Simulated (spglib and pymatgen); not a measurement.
Space group R3m, hexagonal axes (No. 160); a = b = 3.9302 Å, c = 19.2518 Å, α = β = 90.00°, γ = 120.00°

```json
[
 {"atom": "Ga", "site": "3a", "symmetry": "3m", "x": "0.0000", "y": "0.0000", "z": "0.9976"},
 {"atom": "Ga", "site": "3a", "symmetry": "3m", "x": "0.0000", "y": "0.0000", "z": "0.5025"},
 {"atom": "P", "site": "3a", "symmetry": "3m", "x": "0.0000", "y": "0.0000", "z": "0.6250"},
 {"atom": "As", "site": "3a", "symmetry": "3m", "x": "0.0000", "y": "0.0000", "z": "0.1249"}
]
```

What layers does a cut along (100) meet, and what is the surface unit cell?

Surface mesh 3.930 Å × 19.252 Å, angle 90.0°, area 75.66 Å². The stacking repeats (up to a lateral shift) every 1.135 Å. Layers (atoms within 0.1 Å grouped), per mesh:

```tsv
layer	height (Å)	atoms	gap to next (Å)
1	0.00	As Ga2 P	1.13
```

Structure: Materials Project mp-1224789, relaxed with DFT. (spglib and pymatgen; tolerance 0.01 Å.)
